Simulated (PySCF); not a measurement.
Gas-phase reaction: 2 BHF2 → BF3 + F + BH2

Computed with PySCF (xtb for GFN2) and rigid-rotor harmonic-oscillator thermochemistry at 1 bar. Table values come from the NASA 1993 polynomials. After a fit of one offset per element over all species, the range-separated, M06-2X, PBE0/def2-QZVP and CCSD(T)/def2-TZVPP enthalpies, where run, lie to one side of the table for BH2 (+121 kJ/mol): a fault of the table's entry, another state or a shared error of the levels is possible; this was not checked at source. S°(298 K) at PBE0/def2-TZVP differs from the NASA 1993 table for BH2 (+14 J/mol/K); whether the harmonic model or the table's entry is off was not settled. † marks an energy on the PBE0/def2-TZVP geometry and frequencies; other levels use their own. CCSD(T) freezes the core. 6-31G* has spherical d functions here. Open shells (unrestricted): F (multiplicity 2, electronic degeneracy 6), BH2 (multiplicity 2); the rest are closed-shell singlets. GFN2 has no spin-polarisation term. Spin-orbit splitting is ignored; it lowers the true energy and changes the entropy of F. For this reaction the table lies outside the span of B3LYP, CCSD(T), M06-2X, MP2, PBE0, r2SCAN, ωB97M-V, ωB97X-V in their largest bases here; which side is off was not settled. CCSD(T) isn't extrapolated to the basis-set limit; its ΔH°(298 K) is 710.0 kJ in def2-SVP and 721.9 kJ in def2-TZVPP. The harmonic model lacks anharmonicity and excited electronic states, which grow with temperature; levels with a mode under 35 cm⁻¹ are left out. The table's entry may be an old estimate for BHF2, BH2 (not checked at source).

log10 K (1 bar standard state):

```tsv
T (K)	table	CCSD(T)/def2-SVP†	GFN2-xTB	HF/6-31G*	HF/def2-TZVP†	PBE/def2-SVP
500	-58.3	-67.8	-70.6	-50.3	-51.0	-73.7
1000	-26.0	-30.4	-31.9	-21.7	-22.0	-33.4
1200	-20.6	-24.2	-25.4	-16.9	-17.2	-26.7
1600	-13.8	-16.4	-17.3	-10.9	-11.2	-18.2
1800	-11.6	-13.8	-14.7	-8.9	-9.1	-15.4
```
Ten kJ in ΔG° is worth 1.04 decades in K at 500 K and 0.29 at 1800 K.
